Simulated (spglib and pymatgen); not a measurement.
```cif
data_As8Cs8Sn4
_chemical_formula_sum 'Cs8 Sn4 As8'
_space_group_name_H-M_alt 'Ibam'
_space_group_IT_number 72
_space_group_name_Hall '-I 2 2c'
_cell_length_a 7.80643
_cell_length_b 14.90084
_cell_length_c 6.98561
_cell_angle_alpha 90.000
_cell_angle_beta 90.000
_cell_angle_gamma 90.000
loop_
_atom_site_label
_atom_site_type_symbol
_atom_site_symmetry_multiplicity
_atom_site_Wyckoff_symbol
_atom_site_fract_x
_atom_site_fract_y
_atom_site_fract_z
_atom_site_occupancy
Cs1 Cs 8 j 0.33695 0.35306 0.00000 1
Sn1 Sn 4 b 0.00000 0.50000 0.25000 1
As1 As 8 j 0.32557 0.09739 0.00000 1
```

Task: Which lines does a powder of this crystal give with Fe Kα radiation (λ = 1.93735 Å)?

Result: Simulated powder pattern, Fe Kα, λ = 1.93735 Å (kinematic, ideal powder, no thermal factors, no anomalous dispersion; the 30 strongest lines at most, above 1 %, up to 2θ = 90°):

```tsv
2θ (°)	I/Imax (%)	hkl
14.94	27	(020)
16.11	41	(110)
26.24	20	(121)
26.73	70	(130)
30.14	25	(040)
32.20	38	(002)
32.54	12	(220)
33.91	100	(211)
35.67	12	(022)
36.20	26	(112)
37.30	49	(141)
40.33	40	(231)
42.13	36	(240)
43.70	41	(202)
44.69	76	(042)
51.17	23	(251)
52.84	14	(152)
58.52	22	(213)
60.47	31	(332)
60.80	12	(143)
62.59	17	(411)
62.96	11	(233)
66.35	18	(172)
66.87	11	(431)
67.06	25	(181)
67.38	16	(004)
69.30	10	(402)
72.02	18	(370)
82.75	11	(244)
85.29	14	(183)
```

Coordinates from mp-8934 of the Materials Project (computed, not measured). (spglib and pymatgen; tolerance 0.01 Å.)
